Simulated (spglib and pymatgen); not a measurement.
**TiAs in P6₃/mmc**

Space group P6₃/mmc (No. 194); a = b = 3.644 Å, c = 12.043 Å, α = β = 90.00°, γ = 120.00°

```
atom  site  symmetry       x       y       z
----  ----  --------  ------  ------  ------
Ti      4f       3m.  0.3333  0.6667  0.1175
As      2a      -3m.  0.0000  0.0000  0.0000
As      2d      -6m2  0.6667  0.3333  0.2500
```

Decompose the zone-centre vibrations into irreducible representations and say which are IR or Raman active.

Point group 6/mmm, 8 atoms in the primitive cell, 24 modes. Γ = A1g + 2B1g + E1g + 2E2g + 3A2u + 2B2u + 3E1u + 2E2u. Acoustic: A2u + E1u. IR active: 2A2u + 2E1u. Raman active: A1g + E1g + 2E2g. Silent: 2B1g + 2B2u + 2E2u. (Labels as in phonopy's character tables, standard setting.)

Which tensor components does the point group allow?


```
Item                                                                                    Value
------------------------  -------------------------------------------------------------------
Point group                                                                             6/mmm
Centre of inversion                                                                       yes
Chiral (Sohncke) group                                                                     no
Spontaneous polarisation                                                            forbidden
Dielectric tensor                                       2 independent; non-zero ε11, ε22, ε33
Piezoelectric tensor                                                                 all zero
Elastic tensor            5 independent; non-zero C11, C12, C13, C22, C23, C33, C44, C55, C66
```

(Cartesian frame: a along x, b in the xy plane; Voigt indices.)

Coordinates from mp-1822 of the Materials Project (computed, not measured). (spglib and pymatgen; tolerance 0.01 Å.)
